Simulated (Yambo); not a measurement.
Yambo run on a free-standing Lu2CCl2 monolayer (symmetry P-3m1, slab cell 21.0 Å high). The wavefunctions are PBEsol (Quantum ESPRESSO, PseudoDojo norm-conserving, 100 Ry, no spin-orbit coupling) ones on a 6×6×1 mesh (34 occupied bands); a = b = 3.5577 Å, c = 21.0000 Å, α = β = 90.00°, γ = 120.00°.

Yambo input:

```
rim_cut
HF_and_locXC
RandQpts= 1000000
RandGvec= 2 Ry
CUTGeo= "slab z"
EXXRLvcs= 100 Ry
VXCRLvcs= 400 Ry
% QPkrange
 1 | 1 | 34 | 35 |
 4 | 4 | 34 | 35 |
 7 | 7 | 34 | 35 |
%
```

k points by index: 1 = Γ, 4 = M, 7 = K.

The o-*.hf file then holds:

```
#    K-point    Band    Eo [eV]    Ehf [eV]    Vxc [eV]    Vnlxc [eV]
#
    1    34    0.000000    -2.231327    -15.59343    -17.82476
    1    35    3.208681    7.412394    -13.69274    -9.489023
    4    34    -0.134286    -2.512392    -15.37825    -17.75635
    4    35    0.807344    4.114281    -12.28067    -8.973729
    7    34    -0.469184    -3.180163    -14.43511    -17.14609
    7    35    3.597868    7.948099    -13.34593    -8.995704
```
Exchange alone, without screening.

Geometry relaxed with PBEsol.

This is a model layer cut from the bulk structure; whether it is stable on its own was not checked.
